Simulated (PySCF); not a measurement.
Si(Br)(OH)3 (BrH3O3Si), SMILES O[Si](O)(O)Br.

The structure is a stationary point at PBE-D3(BJ)/def2-SVP. Other conformers were not sampled.

Level of theory: TDDFT-PBE/def2-SVPD run with PySCF.

Vertical excitations. Isolated molecule, no solvent.

```csv
state,energy (eV),λ (nm),f,main pairs
S1,6.11,203,0.027,HOMO→LUMO 99 %
S2,6.11,203,0.028,HOMO−1→LUMO 99 %
S3,6.95,178,0.065,HOMO−2→LUMO 92 %
S4,7.22,172,0.002,"HOMO→LUMO+2 53 %, HOMO−1→LUMO+3 42 %"
S5,7.24,171,0.001,"HOMO−1→LUMO+2 28 %, HOMO→LUMO+3 28 %, HOMO−1→LUMO+3 20 %, HOMO→LUMO+2 14 %"
S6,7.24,171,0.001,"HOMO−1→LUMO+3 31 %, HOMO→LUMO+2 26 %, HOMO→LUMO+3 18 %, HOMO−1→LUMO+2 17 %"
S7,7.33,169,0.004,"HOMO→LUMO+1 54 %, HOMO−3→LUMO 24 %, HOMO−1→LUMO+1 11 %"
S8,7.33,169,0.004,"HOMO−1→LUMO+1 53 %, HOMO−4→LUMO 23 %, HOMO→LUMO+1 11 %"
S9,7.38,168,0.032,"HOMO−3→LUMO 68 %, HOMO→LUMO+1 17 %, HOMO−1→LUMO+1 13 %"
S10,7.39,168,0.032,"HOMO−4→LUMO 69 %, HOMO−1→LUMO+1 16 %, HOMO→LUMO+1 12 %"
T1,5.92,209,0,HOMO→LUMO 99 %
T2,5.93,209,0,HOMO−1→LUMO 99 %
T3,6.67,186,0,HOMO−2→LUMO 97 %
T4,6.99,177,0,HOMO→LUMO+1 94 %
```
Triplets are in the Tamm–Dancoff approximation, which puts them higher than full response would, so one can lie above its singlet here.
